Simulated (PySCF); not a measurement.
B(H)(Br)(Et) (C2H6BBr), SMILES B(Br)CC.

Geometry optimised at PBE0-D3(BJ)/def2-SVP. One conformer was computed; it need not be the lowest.

These are r2SCAN/def2-TZVP (PySCF) values and carry that method's errors.

Gas-phase values at a fixed geometry.

Computed frontier levels, gap, dipole moment and polarisability:
| Quantity | Result |
|---|---|
| highest occupied level | -6.96 eV |
| lowest empty level | -2.04 eV |
| orbital gap | 4.92 eV |
| dipole moment | 1.47 D |
| quadrupole, principal values (traceless, Buckingham form, about the centre of nuclear charge) | -1.56, 0.17, 1.39 D·Å |
| mean static polarisability | 59.4 bohr³ (8.80 Å³) |
| polarisability, principal values | 47.3, 52.8, 77.9 bohr³ |
